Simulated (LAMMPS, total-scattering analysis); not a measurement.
## Cu90Zr10: neutron diffraction with isotope substitution

Two samples of Cu90Zr10 (Cu 90.0, Zr 10.0 atom %; 2450 K, zero pressure; ρ₀ = 0.0640 Å⁻³) differ only in the isotope of Cu: 65Cu (b = 10.204 fm) and 63Cu (b = 6.477 fm). Other lengths: Zr 7.16 fm. The data are simulated by classical molecular dynamics (LAMMPS) with the Finnis-Sinclair Cu-Zr potential (Mendelev, file CuZr_mm.eam.fs of the LAMMPS distribution). The average runs over 8.0 ps of 600 atoms. It is a liquid; how it was made: 600 atoms placed at random at 7.66 g/cm^3, melted at 2870 K for 8 ps, cooled at 50 K/ps. Whether this temperature lies above the real melting point isn't tested here; fast cooling can keep a melt undercooled. The partials come from the cell's reciprocal vectors below 4 Å⁻¹ and from g(r) above; absorption, incoherent and inelastic scattering are left out. F(Q) = Σ ci cj bi bj (Sij − 1), in barn per steradian and atom:

```tsv
Q (Å⁻¹)	65Cu	63Cu	difference
0.6	-0.820	-0.378	-0.442
0.9	-0.839	-0.375	-0.464
1.2	-0.829	-0.371	-0.459
1.5	-0.812	-0.365	-0.447
1.8	-0.768	-0.343	-0.425
2.1	-0.647	-0.276	-0.371
2.4	-0.327	-0.122	-0.204
2.7	0.453	0.220	0.233
3.0	0.785	0.338	0.447
3.3	0.356	0.136	0.220
3.6	-0.054	-0.037	-0.017
3.9	-0.227	-0.101	-0.127
4.2	-0.231	-0.098	-0.132
4.5	-0.152	-0.060	-0.092
4.8	-0.028	-0.005	-0.023
5.1	0.046	0.023	0.022
5.4	0.081	0.034	0.047
5.7	0.091	0.037	0.054
6.0	0.048	0.017	0.030
6.3	-0.010	-0.007	-0.003
6.6	-0.036	-0.016	-0.020
6.9	-0.033	-0.013	-0.020
7.2	-0.025	-0.010	-0.015
7.5	-0.005	-0.001	-0.004
7.8	0.012	0.006	0.006
8.1	0.013	0.006	0.008
8.4	0.006	0.002	0.004
8.7	-0.002	-0.001	-0.001
9.0	0.000	0.000	0.000
9.3	0.001	0.000	0.001
9.6	-0.002	-0.001	-0.001
9.9	0.000	0.000	-0.001
10.2	0.002	0.001	0.001
10.5	0.000	0.000	0.000
10.8	-0.001	-0.001	-0.001
```

The first difference in real space, ΔG(r), in barn (from the pair functions, so without the broadening of a finite Q range):

| r (Å) | first difference G(r) |
| --- | --- |
| 1.94 | -0.404 |
| 2.02 | -0.255 |
| 2.10 | -0.116 |
| 2.18 | 0.046 |
| 2.26 | 0.247 |
| 2.34 | 0.379 |
| 2.42 | 0.484 |
| 2.50 | 0.526 |
| 2.58 | 0.536 |
| 2.66 | 0.471 |
| 2.74 | 0.392 |
| 2.82 | 0.291 |
| 2.90 | 0.151 |
| 2.98 | 0.068 |
| 3.06 | -0.007 |
| 3.14 | -0.059 |
| 3.22 | -0.106 |
| 3.30 | -0.147 |
| 3.38 | -0.150 |
| 3.46 | -0.161 |
| 3.54 | -0.173 |
| 3.62 | -0.171 |
| 3.70 | -0.161 |
| 3.78 | -0.135 |
| 3.86 | -0.121 |
| 3.94 | -0.098 |
| 4.02 | -0.061 |
| 4.10 | -0.032 |
| 4.18 | 0.001 |
| 4.26 | 0.029 |
| 4.34 | 0.041 |
| 4.42 | 0.067 |
| 4.50 | 0.067 |
| 4.58 | 0.091 |
| 4.66 | 0.083 |
| 4.74 | 0.077 |
| 4.82 | 0.070 |
| 4.90 | 0.081 |
| 4.98 | 0.055 |
| 5.06 | 0.040 |
| 5.14 | 0.014 |

Q: What does the difference say of the neighbours of Cu?

Pairs without Cu cancel. ΔG(r) = Σ W [g(r) − 1] with W = 2 c(Cu) c(j) b(j) Δb, and c(Cu)² (b₁² − b₂²) for Cu–Cu: Cu–Cu 0.5036, Cu–Zr 0.0480 barn. At small r, ΔG → −ΣW = -0.552; in this finite cell the Cu–Cu term carries (N − 1)/N with N = 540 atoms of Cu, which gives -0.551.

The first feature holds Cu–Cu (2.55 Å, 10.4 neighbours by the coordinates) and Cu–Zr (2.73 Å, 1.4 neighbours by the coordinates) together, so its area gives only their weighted sum.

Shells of Cu from the coordinates: Cu–Cu at 2.55 Å, 10.4 neighbours to 3.56 Å, a soft count; Cu–Zr at 2.73 Å, 1.4 neighbours to 3.82 Å, a soft count (first peaks with a usable minimum only).

The run (LAMMPS, dynamics of 15791 steps in all, ZrCu9, 600 atoms) took 46 s on 1 thread of Arm Neoverse V1, shared host.

[Logs are printed without paths, hosts, clocks, repeated set-up lines and the standing remarks that a program may print on its own settings, such as how far it seeks lower states.]
